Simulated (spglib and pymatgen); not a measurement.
A powder of Na5Nd4Ge4O16F is tetragonal.

Simulated powder pattern, Cu Kα, λ = 1.54184 Å (kinematic, ideal powder, no thermal factors, no anomalous dispersion; the 18 strongest lines at most, above 1 %, up to 2θ = 90°):

```
2θ (°)  I/Imax (%)
------  ----------
10.27           49
14.54           43
17.08           43
22.50           74
23.09           31
26.89           41
30.70          100
31.16           62
32.88           37
34.13           82
37.65           16
40.21           38
43.32           16
44.64           17
45.93           49
48.12           48
55.16           18
62.92           18
```

Problem. Index the lines and give the lattice centring and cell parameters.

Solution. Centring I, a = b = 12.1832 Å, c = 5.7403 Å, α = β = γ = 90.00°. Lines: 10.27° (110), 14.54° (200), 17.08° (101), 22.50° (121)+(211), 23.09° (310)+(130), 26.89° (301), 30.70° (231)+(321), 31.16° (002), 32.88° (420)+(240), 34.13° (141)+(411), 37.65° (150)+(510), 40.21° (431)+(341), 43.32° (402), 44.64° (332), 45.93° (422)+(242), 48.12° (161)+(611), 55.16° (323)+(233), 62.92° (552)+(172). The structure behind the pattern has space group I-4 (No. 82); the lines alone need not fix it.

Coordinates from mp-1192544 of the Materials Project (computed, not measured). (spglib and pymatgen; tolerance 0.01 Å.)
